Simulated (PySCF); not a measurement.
Gas-phase reaction: In₂O + 3 H₂O = 2 InH + 4 OH

Method: PySCF energies plus ideal-gas RRHO corrections (1 bar). † marks an energy on the PBE0/def2-TZVP geometry and frequencies. Open shells (unrestricted): OH (multiplicity 2); the rest are closed-shell singlets. Spin-orbit splitting is ignored; it lowers the true energy and changes the entropy of OH. B3LYP is the form with VWN-RPA correlation. In: scalar-relativistic def2 core potential, no spin-orbit coupling. InH: computed as isolated molecules; such fragments, hydroxides, amides, oligomers or adducts are transient or little studied in the gas.

PBE/def2-TZVP† gives ΔH°(298 K) = 1319 kJ.

### Question
What do ωB97M-V/def2-TZVP†, B3LYP/def2-TZVP†, BLYP/def2-TZVP† give?

### Answer
ωB97M-V/def2-TZVP†: 1276 kJ; B3LYP/def2-TZVP†: 1238 kJ; BLYP/def2-TZVP†: 1266 kJ. For scale, ΔH°(298 K) is 1319 kJ at this level, 1276 kJ at ωB97M-V/def2-TZVP†, and runs from 816 to 1700 kJ over the 18 levels computed.
